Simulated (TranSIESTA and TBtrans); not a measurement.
System: anthracene-2,6-diyl held by thiolate S between two Cu chains. Leads: straight Cu chain, spacing 2.3 Å. Geometry: 26 atoms about the centre moved by SIESTA (PBE, SZP) to a largest force of 0.04 eV/Å, all others as built. Transport runs along z; the first 6 and the last 6 of the 42 atoms are the lead cells, repeated to infinity.

```xyz
42
Lattice="13.824 0.000 0.000 0.000 13.824 0.000 0.000 0.000 51.062" Properties=species:S:1:pos:R:3 pbc="F F T"
Cu     6.912     6.912     0.000
Cu     6.912     6.912     2.300
Cu     6.912     6.912     4.600
Cu     6.912     6.912     6.900
Cu     6.912     6.912     9.200
Cu     6.912     6.912    11.500
Cu     6.912     6.912    13.800
Cu     6.912     6.912    16.100
Cu     6.973     6.981    18.353
S      8.763     7.715    19.118
C      8.331     7.122    20.787
C      8.794     5.795    21.247
C      8.485     5.298    22.532
C      7.693     6.088    23.477
C      7.332     5.585    24.774
C      6.558     6.380    25.700
C      6.215     5.896    27.033
C      5.495     6.703    27.976
S      5.064     6.112    29.645
C      5.031     8.030    27.515
C      5.339     8.526    26.230
C      6.131     7.736    25.286
C      6.492     8.239    23.988
C      7.266     7.444    23.063
C      7.610     7.929    21.730
H      9.428     5.162    20.511
H      8.850     4.249    22.863
H      7.673     4.523    25.088
H      6.551     4.831    27.345
H      4.397     8.663    28.252
H      4.973     9.575    25.899
H      6.152     9.300    23.674
H      7.274     8.993    21.418
Cu     6.853     6.843    30.419
Cu     6.912     6.912    32.662
Cu     6.912     6.912    34.962
Cu     6.912     6.912    37.262
Cu     6.912     6.912    39.562
Cu     6.912     6.912    41.862
Cu     6.912     6.912    44.162
Cu     6.912     6.912    46.462
Cu     6.912     6.912    48.762
```

Run with TranSIESTA and TBtrans (open boundaries, self-consistent; PseudoDojo norm-conserving potentials, scalar-relativistic): PAO.BasisSize DZP, PAO.EnergyShift 0.15 eV, XC.Authors PBE, Mesh.Cutoff 150 Ry, ElectronicTemperature 300 K, TS.Voltage 0.0 eV, TBT.Elecs.Eta 0.001 eV, no spin polarisation.

Energies count from the leads' Fermi level. Transmissions are for one spin of a degenerate pair. The energy step is 0.02 eV; narrower resonances are cut or missed.

```
E (eV)      T
------  -----
-0.20   0.362
-0.16   0.354
-0.12   0.361
-0.08   0.375
-0.04   0.301
0.00    0.315
0.04    0.288
0.08    0.264
0.12    0.243
0.16    0.224
0.20    0.206
```

Task: Give the zero-bias conductance in μS and the resistance at 300 K.

Result: At the Fermi level T = 0.315. Averaged with −∂f/∂E over the full grid (kT = 25.9 meV) it is 0.304. With G0 = 2e²/h = 77.48 μS, G = 23.6 μS and R = 1/G = 42.4 kΩ.

Task: The eigenchannels at the Fermi level transmit 0.315. What Fano factor of the shot noise follows at low temperature and bias?

Result: F = Σ τ(1 − τ)/Σ τ = 0.216/0.315 = 0.69.

The leads' channel count changes near -0.01 eV, within the thermal window, so values at the Fermi level hang on where that band edge falls. The leads are straight chains one atom wide, held at their spacing: model electrodes, not surfaces. Semilocal functionals put molecular levels too close to the Fermi level and tend to overestimate such conductances.
